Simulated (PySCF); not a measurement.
Au(CNMe) (C2H3AuN), SMILES C[N+]#[C-]->[Au+], charge +1, multiplicity 1.

Geometry: r2SCAN-D4/def2-SVP. The spin state was assumed, not searched. The isomer is the one that the SMILES or the coordinates give; other isomers of the formula were not compared. The def2 effective core potentials stand for the cores of Au; spin–orbit coupling is left out.

The numbers are results of ωB97X/def2-TZVPD in PySCF, not measurements.

Symmetry labels are those of the subgroup Cs that the program uses (full group C3v).

### Question
List the valence orbital energies around the gap with their symmetry. (An estimate is asked for; the answer gives what the named calculation found.)

### Answer

| orbital | symmetry | energy (eV) |
|---|---|---|
| HOMO−7 | A' | -21.13 |
| HOMO−6 | A" | -18.79 |
| HOMO−5 | A' | -18.79 |
| HOMO−4 | A' | -17.40 |
| HOMO−3 | A" | -17.40 |
| HOMO−2 | A" | -17.00 |
| HOMO−1 | A' | -17.00 |
| HOMO | A' | -16.29 |
| LUMO | A' | -5.77 |
| LUMO+1 | A' | -3.92 |
| LUMO+2 | A" | -3.92 |
| LUMO+3 | A' | -1.74 |
